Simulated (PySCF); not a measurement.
Gas-phase reaction: 2 InCl2 + H2 → 2 InCl + 2 HCl

Computed with PySCF (xtb for GFN2) and rigid-rotor harmonic-oscillator thermochemistry at 1 bar. † marks an energy on the PBE0/def2-TZVP geometry and frequencies; other levels use their own. CCSD(T) freezes the core. Open shells (unrestricted): InCl2 (multiplicity 2); the rest are closed-shell singlets. GFN2 has no spin-polarisation term. B3LYP is the form with VWN-RPA correlation. In: scalar-relativistic def2 core potential, no spin-orbit coupling. InCl2: computed as isolated molecules; such fragments, hydroxides, amides, oligomers or adducts are transient or little studied in the gas. CCSD(T) isn't extrapolated to the basis-set limit; its ΔH°(298 K) is -61.6 kJ in def2-SVP and -76.6 kJ in def2-TZVPP. The harmonic model lacks anharmonicity and excited electronic states, which grow with temperature; levels with a mode under 35 cm⁻¹ are left out. Soft modes under 120 cm⁻¹ make the harmonic entropy rough for InCl2.

| level | ΔE electronic, kJ | ΔH°(298 K), kJ | ΔS°(298 K), J/K | ΔG°(800 K), kJ |
|---|---|---|---|---|
| B3LYP/def2-TZVP† | -84 | -80 | 112 | -166 |
| CCSD(T)/def2-SVP† | -66 | -62 | 112 | -148 |
| CCSD(T)/def2-TZVPP† | -81 | -77 | 112 | -163 |
| GFN2-xTB | -62 | -59 | 97 | -133 |
| M06-2X/def2-TZVP† | -21 | -16 | 112 | -103 |
| PBE/def2-SVP | -58 | -53 | 108 | -136 |
| PBE/def2-TZVP† | -67 | -62 | 112 | -149 |
| PBE0/def2-QZVP† | -64 | -59 | 112 | -146 |
| PBE0/def2-SVP† | -58 | -53 | 112 | -140 |
| ωB97X-V/def2-TZVP† | -55 | -51 | 112 | -137 |
ΔH° is lowest at B3LYP/def2-TZVP† and highest at M06-2X/def2-TZVP†. No reference value is set beside these.
